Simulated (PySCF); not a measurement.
Gas-phase reaction: 2 C3H8 ⇌ 2 C3H7 (n-propyl) + H2

Computed with PySCF and rigid-rotor harmonic-oscillator thermochemistry at 1 bar. The comparison is the NASA 1993 polynomial table, which mixes measured and estimated data. † marks an energy on the PBE0/def2-TZVP geometry and frequencies. MP2 freezes the core. Open shells (unrestricted): C3H7 (n-propyl) (multiplicity 2); the rest are closed-shell singlets. MP2 isn't extrapolated to the basis-set limit. The table's entry may be an old estimate for C3H7 (n-propyl) (not checked at source).

```json
[
 {"level": "table", "ΔH°(298 K), kJ": "410.4"},
 {"level": "BLYP/def2-TZVP†", "ΔH°(298 K), kJ": "___"},
 {"level": "HF/def2-TZVP†", "ΔH°(298 K), kJ": "301.6"},
 {"level": "MP2/def2-SVP†", "ΔH°(298 K), kJ": "___"},
 {"level": "MP2/def2-TZVPP†", "ΔH°(298 K), kJ": "426.9"},
 {"level": "PBE0/def2-QZVP†", "ΔH°(298 K), kJ": "___"}
]
```

Problem. Some entries are withheld; supply them.

Solution. 
- BLYP/def2-TZVP†, ΔH°(298 K), kJ: 377.2
- MP2/def2-SVP†, ΔH°(298 K), kJ: 429.1
- PBE0/def2-QZVP†, ΔH°(298 K), kJ: 398.7
